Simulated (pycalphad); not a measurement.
# Phase fractions of Zn-68.6Cr (at.%)

CALPHAD calculation (pycalphad, COST 507 light-alloy database (1999)), 1 atm. No gas phase is included, though pure Zn would boil below 1450 K. The database dates from 1999; later assessments differ in places, in temperatures and in the compounds included. Amounts are mole fractions of atoms. Diffusion is slow at the low end, where real alloys seldom reach equilibrium.

```
T (K)      BCC_A2      LIQUID  CRZN13
-----  ----------  ----------  ------
1450        0.619       0.381       -
1410        0.631       0.369       -
1370   (withheld)  (withheld)       -
1330        0.649       0.351       -
1290        0.655       0.345       -
1250        0.661       0.339       -
1210        0.665       0.335       -
1170        0.669       0.331       -
1130        0.672       0.328       -
1090        0.675       0.325       -
1050        0.677       0.323       -
1010        0.679       0.321       -
970         0.680       0.320       -
930         0.682       0.318       -
890         0.683       0.317       -
850         0.684       0.316       -
810         0.684       0.316       -
770         0.685       0.315       -
730         0.662           -   0.338
690         0.662           -   0.338
650         0.662           -   0.338
610         0.662           -   0.338
570         0.662           -   0.338
530         0.662           -   0.338
490         0.662           -   0.338
450         0.662           -   0.338
410         0.662           -   0.338
370         0.662           -   0.338
```

Problem. Some entries are withheld; supply them.

Solution. 
- 1370, BCC_A2: 0.641
- 1370, LIQUID: 0.359

Database names, with the compositions (at.%) that they take in these runs: CRZN13: Zn 93 Cr 7. BCC_A2 is bcc.
